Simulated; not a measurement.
# Direct or indirect: SiC (F-43m)

```
Si C
1.0
     0.00000    2.17900    2.17900
     2.17900    0.00000    2.17900
     2.17900    2.17900    0.00000
Si C
1 1
Direct
  0.00000 0.00000 0.00000
  0.75000 0.75000 0.75000
```

Method: PBE, independent particles, without spin-orbit coupling, line width 0.1 eV (Gaussian). The band structure gives a fundamental gap of 1.36 eV. The spectrum of vertical transitions near the edge:

```tsv
E (eV)	Im ε, E ∥ xyz
0.90	0.00
1.08	0.00
1.26	0.00
1.44	0.00
1.62	0.00
1.80	0.00
1.98	0.00
2.16	0.00
2.34	0.00
2.52	0.00
2.70	0.00
2.88	0.00
3.06	0.00
3.24	0.00
3.42	0.00
3.60	0.00
3.78	0.00
3.96	0.00
4.14	0.00
4.32	0.00
4.50	0.21
4.68	1.52
4.86	2.50
5.04	3.32
5.22	4.23
5.40	5.34
5.58	6.73
5.76	8.38
```

Is the gap direct or indirect, and about where do vertical transitions set in?

Indirect, by the band path, whose least direct gap is 4.55 eV. The curves fit this: they stay near zero above 1.36 eV and rise only from about 4.5 eV, though a forbidden direct transition would look alike. Lines are broadened by 0.1 eV, which spreads the edge, and phonons, which would give weak absorption from the fundamental gap up, are left out.

What the underlying runs cost (PBE, SiC, 2 atoms, k-mesh 9×9×9, cutoff 420 eV), all on 4 threads of Arm Neoverse V2, shared host:

| run | dense mesh | wall time |
| --- | --- | --- |
| SCF and bands | – | 1 s |
| SCF and optical response | 12×12×12 | 2.9 s |

[Logs are printed without paths, hosts, clocks, repeated set-up lines and the standing remarks that a program may print on its own settings, such as how far it seeks lower states.]
